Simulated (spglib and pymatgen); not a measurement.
Film: SmCd3, P6₃/mmc (No. 194), a = b = 6.6974 Å, c = 4.9508 Å, α = β = 90.00°, γ = 120.00°.

Substrate: ZnO, P6₃mc (No. 186), a = b = 3.2373 Å, c = 5.2221 Å, α = β = 90.00°, γ = 120.00°; face (001).

**Question.** How well do low-index faces of SmCd3 match ZnO (001)? Give a small common cell within about 3 % in length and 1 % in angle.

**Answer.** Several could match; the one computed here: lattice matching after Zur and McGill, cells up to 250 Å², about 3 % in length and 1 % in angle, strain as put on the film; geometry alone, chemistry at the interface ignored.

| film face | film meshes | substrate meshes | area (Å²) | side 1 (Å) | side 2 (Å) | angle (°) | strain 1 (%) | strain 2 (%) |
|---|---|---|---|---|---|---|---|---|
| (001) | 3 | 13 | 118.0 | 11.67 | 11.67 | 60.0 | +0.6 | +0.6 |
| (100) | 3 | 11 | 99.8 | 8.57 | 11.67 | 87.0 | +2.8 | -2.4 |
| (110) | 4 | 26 | 236.0 | 11.67 | 20.22 | 90.0 | +0.6 | +2.1 |
| (101) | none | – | – | – | – | – | – | – |

ZnO: Coordinates from mp-2133 of the Materials Project (computed, not measured).

Structure: Materials Project mp-979465, relaxed with DFT. By spglib and pymatgen, symprec 0.01 Å.
